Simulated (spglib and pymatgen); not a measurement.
Space group P-3m1 (No. 164); a = 4.1796 Å, b = 4.1796 Å, c = 18.2134 Å, α = 90.00°, β = 90.00°, γ = 120.00°

```tsv
atom	site	symmetry	x	y	z
Pr	2c	3m.	0.0000	0.0000	0.3879
Pr	1a	-3m.	0.0000	0.0000	0.0000
Al	2d	3m.	0.3333	0.6667	0.2430
Al	2d	3m.	0.6667	0.3333	0.1405
Si	2d	3m.	0.3333	0.6667	0.1044
Si	2d	3m.	0.3333	0.6667	0.4968
Si	2d	3m.	0.6667	0.3333	0.2797
```

### Question
Expand the sites to the full conventional cell.

### Answer
13 atoms, in fractional coordinates:

```csv
atom,x,y,z
Pr,0.0000,0.0000,0.3879
Pr,0.0000,0.0000,0.6121
Pr,0.0000,0.0000,0.0000
Al,0.3333,0.6667,0.2430
Al,0.6667,0.3333,0.7570
Al,0.3333,0.6667,0.8595
Al,0.6667,0.3333,0.1405
Si,0.3333,0.6667,0.1044
Si,0.6667,0.3333,0.8956
Si,0.3333,0.6667,0.4968
Si,0.6667,0.3333,0.5032
Si,0.3333,0.6667,0.7203
Si,0.6667,0.3333,0.2797
```

The structure is the DFT-relaxed one (GGA, GGA+U or r2SCAN) of Materials Project entry mp-571302. Worked out with spglib and pymatgen to 0.01 Å.
